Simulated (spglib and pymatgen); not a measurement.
# Sr$_{2}$FeCuSO$_{3}$: a form to analyse

An unreduced description of a crystal follows.

```
Sr2FeCuSO3
1.0
   -8.31206     2.61596   -13.70248
    0.29104    -5.09068    -2.28819
  -10.53051     4.29570   -10.89629
Cu Fe O S Sr
2 2 6 2 4
Direct
  0.88304   0.66034   0.02317
  0.88304   0.16034   0.02317
  0.38304   0.16034   0.21359
  0.38304   0.66034   0.83275
  0.88304   0.16034   0.73484
  0.88304   0.16034   0.31150
  0.88304   0.66034   0.73484
  0.88304   0.66034   0.31150
  0.38304   0.66034   0.95531
  0.38304   0.16034   0.09103
  0.38304   0.16034   0.43351
  0.38304   0.66034   0.61283
  0.38304   0.66034   0.33901
  0.38304   0.66034   0.11084
  0.38304   0.16034   0.93550
  0.38304   0.16034   0.70733
```

### Question
Reduce this cell to its standard setting and name the space group.

### Answer
Tetragonal, point group 4/mmm, Pearson symbol tP16; the primitive cell holds 16 atoms. Sites, in one of the equivalent choices of origin:

Space group P4/nmm, origin choice 1 (No. 129); a = 3.9519 Å, b = 3.9519 Å, c = 15.7504 Å, α = 90.00°, β = 90.00°, γ = 90.00°

| atom | site | symmetry | x | y | z |
|---|---|---|---|---|---|
| Sr | 2c | 4mm | 0.0000 | 0.5000 | 0.1842 |
| Sr | 2c | 4mm | 0.0000 | 0.5000 | 0.4123 |
| Fe | 2c | 4mm | 0.5000 | 0.0000 | 0.3096 |
| Cu | 2a | -4m2 | 0.0000 | 0.0000 | 0.0000 |
| S | 2c | 4mm | 0.5000 | 0.0000 | 0.0897 |
| O | 4f | 2mm. | 0.0000 | 0.0000 | 0.2883 |
| O | 2c | 4mm | 0.5000 | 0.0000 | 0.4321 |

The structure is the DFT-relaxed one (GGA, GGA+U or r2SCAN) of Materials Project entry mp-505312. Analysis: spglib and pymatgen, 0.01 Å.
